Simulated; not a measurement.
NaMg, multiplicity 2 (lowest of 2S+1 = 2, 4 at CCSD(T)/def2-TZVPP on PBE0 minima; our sources give no spin for the ground state, which may be another), most abundant isotopes (22.9898 and 23.9850 u). Constants from fifth-degree fits in 1/R to seven points on the lowest solution found; no spin–orbit coupling, no relativity up to Kr; ω_e x_e and α_e move by some per cent with the fit.

Correlated levels freeze the inner cores; with def2 sets outer-core shells near the valence are correlated too.

Programs: an electronic-structure code (Gaussian orbitals). Values without a source in brackets are computed.

| level | r_e (Å) | ω_e (cm⁻¹) | ω_e x_e (cm⁻¹) | α_e (cm⁻¹) |
|---|---|---|---|---|
| PBE/def2-TZVPP | 3.3775 | 115.7 | 1.64 | 0.00206 |
| CCSD(T)/def2-QZVPP | 3.4549 | 96.1 | 2.59 | 0.00300 |

D_e from total energies of the atoms and the molecule: 0.23 eV at PBE/def2-TZVPP; 0.13 eV at CCSD(T)/def2-QZVPP.

Question: Derive the rotational constants, the centrifugal constant, the fundamental, the zero-point energy and the force constant, and test the Morse rule for the well depth.

Answer: 
μ = 11.73843 u.
- PBE/def2-TZVPP: B_e = 16.8576/(μ r_e²) = 0.12589 cm⁻¹; B₀ = B_e − α_e/2 = 0.12486 cm⁻¹; D = 4B_e³/ω_e² = 5.96e-07 cm⁻¹; fundamental ω_e − 2ω_e x_e = 112 cm⁻¹; zero-point energy ω_e/2 − ω_e x_e/4 = 57 cm⁻¹; k = μ(2πcω_e)² = 9.26 N/m; a Morse well would hold ω_e²/(4ω_e x_e) = 0.25 eV against the computed D_e of 0.23 eV
- CCSD(T)/def2-QZVPP: B_e = 16.8576/(μ r_e²) = 0.12032 cm⁻¹; B₀ = B_e − α_e/2 = 0.11882 cm⁻¹; D = 4B_e³/ω_e² = 7.54e-07 cm⁻¹; fundamental ω_e − 2ω_e x_e = 91 cm⁻¹; zero-point energy ω_e/2 − ω_e x_e/4 = 47 cm⁻¹; k = μ(2πcω_e)² = 6.39 N/m; a Morse well would hold ω_e²/(4ω_e x_e) = 0.11 eV against the computed D_e of 0.13 eV

The program is a first-principles code.
